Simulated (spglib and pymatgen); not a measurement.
Space group P2₁/c (No. 14); a = 6.7261 Å, b = 8.5828 Å, c = 7.2103 Å, α = γ = 90.00°, β = 115.39°

| atom | site | symmetry | x | y | z |
|---|---|---|---|---|---|
| Na | 4e | 1 | 0.7505 | 0.0790 | 0.2275 |
| Ti | 4e | 1 | 0.2485 | 0.2573 | 0.0169 |
| P | 4e | 1 | 0.7496 | 0.4294 | 0.2494 |
| O | 4e | 1 | 0.2477 | 0.3176 | 0.2480 |
| O | 4e | 1 | 0.3373 | 0.0333 | 0.1234 |
| O | 4e | 1 | 0.1590 | 0.0313 | 0.3751 |
| O | 4e | 1 | 0.0695 | 0.8180 | 0.1042 |
| O | 4e | 1 | 0.5635 | 0.3217 | 0.1008 |

Task: How many optical modes are there at Γ, of which symmetry, and which show in IR and Raman spectra?

Result: Point group 2/m, 32 atoms in the primitive cell, 96 modes. Γ = 24Ag + 24Bg + 24Au + 24Bu. Acoustic: Au + 2Bu. IR active: 23Au + 22Bu. Raman active: 24Ag + 24Bg. Silent: none. (Labels as in phonopy's character tables, standard setting.)

The structure is the DFT-relaxed one (GGA, GGA+U or r2SCAN) of Materials Project entry mp-6358. Analysis: spglib and pymatgen, 0.01 Å.
